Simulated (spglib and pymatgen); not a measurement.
Space group P2₁/c (No. 14); a = 5.5537 Å, b = 5.7508 Å, c = 9.6510 Å, α = 90.00°, β = 124.82°, γ = 90.00°

| atom | site | symmetry | x | y | z |
|---|---|---|---|---|---|
| La | 4e | 1 | 0.2369 | 0.9445 | 0.2501 |
| Ni | 2b | -1 | 0.5000 | 0.5000 | 0.5000 |
| Ru | 2c | -1 | 0.0000 | 0.0000 | 0.5000 |
| O | 4e | 1 | 0.6643 | 0.0228 | 0.2532 |
| O | 4e | 1 | 0.8508 | 0.2084 | 0.0493 |
| O | 4e | 1 | 0.2495 | 0.2000 | 0.4557 |

Task: Generate every atomic position in the conventional cell.

Result: 20 atoms, in fractional coordinates:

```json
[
 {"atom": "La", "x": "0.2369", "y": "0.5555", "z": "0.7501"},
 {"atom": "La", "x": "0.2369", "y": "0.9445", "z": "0.2501"},
 {"atom": "La", "x": "0.7631", "y": "0.0555", "z": "0.7499"},
 {"atom": "La", "x": "0.7631", "y": "0.4445", "z": "0.2499"},
 {"atom": "Ni", "x": "0.5000", "y": "0.0000", "z": "0.0000"},
 {"atom": "Ni", "x": "0.5000", "y": "0.5000", "z": "0.5000"},
 {"atom": "Ru", "x": "0.0000", "y": "0.0000", "z": "0.5000"},
 {"atom": "Ru", "x": "0.0000", "y": "0.5000", "z": "0.0000"},
 {"atom": "O", "x": "0.3357", "y": "0.5228", "z": "0.2468"},
 {"atom": "O", "x": "0.3357", "y": "0.9772", "z": "0.7468"},
 {"atom": "O", "x": "0.6643", "y": "0.0228", "z": "0.2532"},
 {"atom": "O", "x": "0.6643", "y": "0.4772", "z": "0.7532"},
 {"atom": "O", "x": "0.1492", "y": "0.7083", "z": "0.4507"},
 {"atom": "O", "x": "0.1492", "y": "0.7917", "z": "0.9507"},
 {"atom": "O", "x": "0.8508", "y": "0.2083", "z": "0.0493"},
 {"atom": "O", "x": "0.8508", "y": "0.2917", "z": "0.5493"},
 {"atom": "O", "x": "0.2495", "y": "0.2000", "z": "0.4557"},
 {"atom": "O", "x": "0.2495", "y": "0.3000", "z": "0.9557"},
 {"atom": "O", "x": "0.7505", "y": "0.7000", "z": "0.0443"},
 {"atom": "O", "x": "0.7505", "y": "0.8000", "z": "0.5443"}
]
```

The structure is the DFT-relaxed one (GGA, GGA+U or r2SCAN) of Materials Project entry mp-19176. By spglib and pymatgen, symprec 0.01 Å.
